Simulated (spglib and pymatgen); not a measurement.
Space group Im-3m (No. 229); a = b = c = 8.3486 Å, α = β = γ = 90.00°

| atom | site | symmetry | x | y | z |
|---|---|---|---|---|---|
| Yb | 8c | .-3m | 0.2500 | 0.2500 | 0.2500 |
| Ge | 12e | 4m.m | 0.0000 | 0.0000 | 0.3203 |
| Rh | 12d | -4m.2 | 0.0000 | 0.2500 | 0.5000 |
| Rh | 2a | m-3m | 0.0000 | 0.0000 | 0.0000 |

Q: List all atoms of the conventional cell.

A: 34 atoms, in fractional coordinates:

| atom | x | y | z |
|---|---|---|---|
| Yb | 0.2500 | 0.2500 | 0.2500 |
| Yb | 0.2500 | 0.2500 | 0.7500 |
| Yb | 0.2500 | 0.7500 | 0.2500 |
| Yb | 0.2500 | 0.7500 | 0.7500 |
| Yb | 0.7500 | 0.2500 | 0.2500 |
| Yb | 0.7500 | 0.2500 | 0.7500 |
| Yb | 0.7500 | 0.7500 | 0.2500 |
| Yb | 0.7500 | 0.7500 | 0.7500 |
| Ge | 0.0000 | 0.0000 | 0.3203 |
| Ge | 0.0000 | 0.0000 | 0.6797 |
| Ge | 0.0000 | 0.3203 | 0.0000 |
| Ge | 0.0000 | 0.6797 | 0.0000 |
| Ge | 0.1797 | 0.5000 | 0.5000 |
| Ge | 0.3203 | 0.0000 | 0.0000 |
| Ge | 0.5000 | 0.1797 | 0.5000 |
| Ge | 0.5000 | 0.5000 | 0.1797 |
| Ge | 0.5000 | 0.5000 | 0.8203 |
| Ge | 0.5000 | 0.8203 | 0.5000 |
| Ge | 0.6797 | 0.0000 | 0.0000 |
| Ge | 0.8203 | 0.5000 | 0.5000 |
| Rh | 0.0000 | 0.2500 | 0.5000 |
| Rh | 0.0000 | 0.5000 | 0.2500 |
| Rh | 0.0000 | 0.5000 | 0.7500 |
| Rh | 0.0000 | 0.7500 | 0.5000 |
| Rh | 0.2500 | 0.0000 | 0.5000 |
| Rh | 0.2500 | 0.5000 | 0.0000 |
| Rh | 0.5000 | 0.0000 | 0.2500 |
| Rh | 0.5000 | 0.0000 | 0.7500 |
| Rh | 0.5000 | 0.2500 | 0.0000 |
| Rh | 0.5000 | 0.7500 | 0.0000 |
| Rh | 0.7500 | 0.0000 | 0.5000 |
| Rh | 0.7500 | 0.5000 | 0.0000 |
| Rh | 0.0000 | 0.0000 | 0.0000 |
| Rh | 0.5000 | 0.5000 | 0.5000 |

The structure is the DFT-relaxed one (GGA, GGA+U or r2SCAN) of Materials Project entry mp-570070. (spglib and pymatgen; tolerance 0.01 Å.)
